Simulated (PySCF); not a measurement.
Gas-phase reaction: GaH3.NH3 + 4 GaH + 2 N2 → 5 GaNH2

Method: PySCF energies (xtb for GFN2) plus ideal-gas RRHO corrections (1 bar). † marks an energy on the PBE0/def2-TZVP geometry and frequencies; other levels use their own. CCSD(T) freezes the core. All species are closed-shell singlets. B3LYP is the form with VWN-RPA correlation. Ga: all electrons, no relativistic terms. Adducts (GaH3.NH3) have no counterpoise correction, and HF, PBE, BLYP, B3LYP and PBE0 lack dispersion. GaH3.NH3, GaH, GaNH2: computed as isolated molecules; such fragments, hydroxides, amides, oligomers or adducts are transient or little studied in the gas. CCSD(T) isn't extrapolated to the basis-set limit.

| level | ΔH°(298 K), kJ |
|---|---|
| B3LYP/def2-TZVP† | ? |
| BLYP/def2-TZVP† | -376 |
| CCSD(T)/def2-TZVPP† | -350 |
| GFN2-xTB | -772 |
| HF/def2-TZVP† | ? |
| ωB97X-V/def2-TZVP† | ? |

Task: What belongs in the gaps?

Result: 
- B3LYP/def2-TZVP†, ΔH°(298 K), kJ: -386
- HF/def2-TZVP†, ΔH°(298 K), kJ: -215
- ωB97X-V/def2-TZVP†, ΔH°(298 K), kJ: -365
